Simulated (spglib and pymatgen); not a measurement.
Input:

```
CELL_PARAMETERS angstrom
      0.00000     2.88243     2.88243
      2.88243     0.00000     2.88243
      2.88243     2.88243     0.00000
ATOMIC_POSITIONS crystal
  Mn 0.25000 0.25000 0.25000
  Mn 0.75000 0.75000 0.75000
  Mn 0.50000 0.50000 0.50000
  Ge 0.00000 0.00000 0.00000
```

Task: Determine the space group and list the independent atoms.

Result: Cubic, point group m-3m, Pearson symbol cF16; the primitive cell holds 4 atoms. Sites, in one of the equivalent choices of origin:

Space group Fm-3m (No. 225); a = 5.765 Å, b = 5.765 Å, c = 5.765 Å, α = 90.00°, β = 90.00°, γ = 90.00°

| atom | site | symmetry | x | y | z |
|---|---|---|---|---|---|
| Mn | 8c | -43m | 0.2500 | 0.2500 | 0.2500 |
| Mn | 4b | m-3m | 0.5000 | 0.5000 | 0.5000 |
| Ge | 4a | m-3m | 0.0000 | 0.0000 | 0.0000 |

Coordinates from mp-865027 of the Materials Project (computed, not measured). (spglib and pymatgen; tolerance 0.01 Å.)
